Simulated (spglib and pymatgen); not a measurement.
```
CELL_PARAMETERS angstrom
      5.81635     0.00000     0.00000
      0.00000     5.81635     0.00000
      0.00000     0.00000    10.39365
ATOMIC_POSITIONS crystal
  Nd 0.19644 0.19644 0.34319
  Nd 0.80356 0.80356 0.65681
  Nd 0.30356 0.69644 0.84319
  Nd 0.69644 0.30356 0.15681
  Nd 0.80356 0.80356 0.34319
  Nd 0.19644 0.19644 0.65681
  Nd 0.69644 0.30356 0.84319
  Nd 0.30356 0.69644 0.15681
  W  0.17755 0.17755 0.00000
  W  0.82245 0.82245 0.00000
  W  0.32245 0.67755 0.50000
  W  0.67755 0.32245 0.50000
  C  0.00000 0.00000 0.14146
  C  0.00000 0.00000 0.85854
  C  0.50000 0.50000 0.64146
  C  0.50000 0.50000 0.35854
  C  0.50000 0.00000 0.00000
  C  0.50000 0.00000 0.50000
  C  0.00000 0.50000 0.50000
  C  0.00000 0.50000 0.00000
```

### Question
Give the reciprocal lattice vectors (with 2π) and the volume of the Brillouin zone.

### Answer
rows in 1/Å:
```
1.0803  0.0000  0.0000
0.0000  1.0803  0.0000
0.0000  0.0000  0.6045
```

Zone volume 0.7055 Å⁻³.

### Question
How many irreducible k-points remain of a Γ-centred 4×4×4 mesh, with time reversal?

### Answer
18 of 64.

Coordinates from mp-569275 of the Materials Project (computed, not measured). Analysis: spglib and pymatgen, 0.01 Å.
